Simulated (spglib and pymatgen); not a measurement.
Sr2Mn2SeO4 structure problem

The cell below is in an arbitrary setting: basis, origin, orientation and order of atoms are not standard.

```xyz
36
Lattice="7.9517 -5.4723 0.4937 5.9301 8.6010 -0.1763 1.8151 -13.8009 7.0152" Properties=species:S:1:pos:R:3 pbc="T T T"
Mn     4.1540    -3.7835     3.0297
Mn     2.2905    -2.5327     1.3690
Mn     6.2561    -5.2553     1.9331
Mn     9.0730   -13.4698     5.5592
Mn     8.0134    -6.3660     6.8552
Mn     5.1075   -10.7472     4.9951
Mn    11.0953   -14.8364     6.9119
Mn    13.1396    -3.6180     3.7222
O      6.6249     5.5577     0.2058
O      3.7453    -1.9506     2.4920
O      3.5813   -11.2351     6.0671
O      6.7652   -10.3186     4.0738
O      6.0844    -3.5285     2.8102
O     10.6687   -12.9592     6.5461
O      4.5983    -5.6839     2.8544
O     12.2527     1.7165     0.7282
O      2.1809    -0.8879     0.3379
O     11.2092    -3.8731     3.9417
O      2.2856    -4.0676     2.5353
O      9.1826   -15.1146     6.5903
O      7.7822    -4.7674     0.8611
O      5.0409    -9.1181     6.0237
O      9.0779   -11.9349     4.3928
O     13.5483    -5.4510     4.2599
Se     5.3248     1.7026     0.4315
Se     8.0587    -6.4547     4.0525
Se     9.2349    -0.9468     2.6993
Se    11.9688    -9.1041     6.3204
Sr     7.2832    -3.3417     5.0036
Sr    12.4013    -0.5921     1.6772
Sr    11.2653    -6.0861     5.0579
Sr     6.0283    -1.3154     1.6939
Sr     4.8923    -6.8094     5.0747
Sr     8.4192     2.1523     1.6229
Sr    10.0104    -4.0598     1.7483
Sr     8.8744    -9.5539     5.1290
```

Reduce this cell to its standard setting and name the space group.

Orthorhombic, point group mmm, Pearson symbol oP36; the primitive cell holds 36 atoms. Sites, in one of the equivalent choices of origin:

Space group Pnma (No. 62); a = 9.665 Å, b = 10.449 Å, c = 6.354 Å, α = β = γ = 90.00°

| atom | site | symmetry | x | y | z |
|---|---|---|---|---|---|
| Sr | 8d | 1 | 0.3715 | 0.0484 | 0.2652 |
| Mn | 4c | .m. | 0.1201 | 0.7500 | 0.2750 |
| Mn | 4c | .m. | 0.1206 | 0.2500 | 0.9680 |
| Se | 4c | .m. | 0.1148 | 0.2500 | 0.4093 |
| O | 8d | 1 | 0.0244 | 0.6269 | 0.1020 |
| O | 8d | 1 | 0.2312 | 0.6247 | 0.4254 |

Structure: Materials Project mp-1201675, relaxed with DFT. Worked out with spglib and pymatgen to 0.01 Å.
